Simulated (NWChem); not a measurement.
|  | SMILES | formula | geometry optimised at |
|---|---|---|---|
| A | O=C1N=CC=N1 | C3H2N2O | PBE0/def2-SVP |
| B | FC(B(O)O)=C | C2H4BFO2 | PBE0/def2-SVP |
| C | CNB(C)F | C2H7BFN | B3LYP/6-31G* (spherical d) |
| D | OB(F)CC=O | C2H4BFO2 | PBE0/def2-SVP |

Rank by dipole moment, lowest first, as NWChem gives it at PBE/def2-TZVP. Flexible species stand in one conformer each, which need not be the lowest.

B (0.49 D), C (2.18 D), D (3.14 D), A (4.58 D)
